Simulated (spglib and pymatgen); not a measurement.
A powder of Y₄GeS₃ is trigonal.

Simulated powder pattern, Cu Kα, λ = 1.54184 Å (kinematic, ideal powder, no thermal factors, no anomalous dispersion; the 18 strongest lines at most, above 1 %, up to 2θ = 90°):

```json
[
 {"2θ (°)": "6.82", "I/Imax (%)": "2.8"},
 {"2θ (°)": "13.67", "I/Imax (%)": "2.9"},
 {"2θ (°)": "27.38", "I/Imax (%)": "17"},
 {"2θ (°)": "27.53", "I/Imax (%)": "5.5"},
 {"2θ (°)": "31.76", "I/Imax (%)": "100"},
 {"2θ (°)": "45.43", "I/Imax (%)": "36"},
 {"2θ (°)": "45.63", "I/Imax (%)": "34"},
 {"2θ (°)": "53.86", "I/Imax (%)": "2.9"},
 {"2θ (°)": "53.95", "I/Imax (%)": "5.6"},
 {"2θ (°)": "54.12", "I/Imax (%)": "2.6"},
 {"2θ (°)": "56.49", "I/Imax (%)": "18"},
 {"2θ (°)": "56.83", "I/Imax (%)": "5.6"},
 {"2θ (°)": "66.36", "I/Imax (%)": "11"},
 {"2θ (°)": "75.30", "I/Imax (%)": "16"},
 {"2θ (°)": "75.59", "I/Imax (%)": "14"},
 {"2θ (°)": "83.95", "I/Imax (%)": "6.0"},
 {"2θ (°)": "84.10", "I/Imax (%)": "12"},
 {"2θ (°)": "84.53", "I/Imax (%)": "5.1"}
]
```

Q: What lattice and cell parameters give these lines?

A: Centring R, a = b = 3.9929 Å, c = 38.8787 Å, α = β = 90.00°, γ = 120.00°. Lines: 6.82° (0003), 13.67° (0006), 27.38° (1 0 -1 4), 27.53° (0 0 0 12), 31.76° (0 1 -1 8), 45.43° (1 1 -2 0), 45.63° (1 0 -1 16), 53.86° (0 2 -2 4), 53.95° (1 1 -2 12), 54.12° (0 1 -1 20), 56.49° (2 0 -2 8), 56.83° (0 0 0 24), 66.36° (0 2 -2 16), 75.30° (1 2 -3 8), 75.59° (1 1 -2 24), 83.95° (3 0 -3 0), 84.10° (2 1 -3 16), 84.53° (0 1 -1 32). The structure behind the pattern has space group R-3m, hexagonal axes (No. 166); the lines alone need not fix it.

Coordinates from mp-1216063 of the Materials Project (computed, not measured). Worked out with spglib and pymatgen to 0.01 Å.
